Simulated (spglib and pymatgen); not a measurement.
Simulated powder pattern, Cu Kα, λ = 1.54184 Å (kinematic, ideal powder, no thermal factors, no anomalous dispersion; the 14 strongest lines at most, above 1 %, up to 2θ = 90°):

```tsv
2θ (°)	I/Imax (%)
15.12	100
21.45	5.7
26.35	29
30.51	3.6
37.60	21
40.74	14
43.70	3.6
46.50	25
51.75	4.2
56.64	8.6
61.27	5.1
67.87	3.1
78.25	3.6
86.26	7.4
```

Question: Which structure gives this pattern?
A. Ge3F8, P2₁/c (No. 14), a = 4.9594 Å, b = 5.0797 Å, c = 12.6183 Å, α = γ = 90.00°, β = 112.29°
B. BeF2, I-43m (No. 217), a = b = c = 8.2862 Å, α = β = γ = 90.00°
C. BeP2, C2/c (No. 15), a = 10.0353 Å, b = 10.0340 Å, c = 7.9179 Å, α = γ = 90.00°, β = 108.45°
D. Ta2Be17, R-3m, hexagonal axes (No. 166), a = b = 7.3549 Å, c = 10.7015 Å, α = β = 90.00°, γ = 120.00°

Answer: B, BeF2, I-43m (No. 217), a = b = c = 8.2862 Å, α = β = γ = 90.00°

Other candidates: Ge3F8, DFT-relaxed, Materials Project mp-1190647; BeP2, DFT-relaxed, Materials Project mp-27148; Ta2Be17, DFT-relaxed, Materials Project mp-1189402.

Structure: Materials Project mp-561543, relaxed with DFT. Analysis: spglib and pymatgen, 0.01 Å.
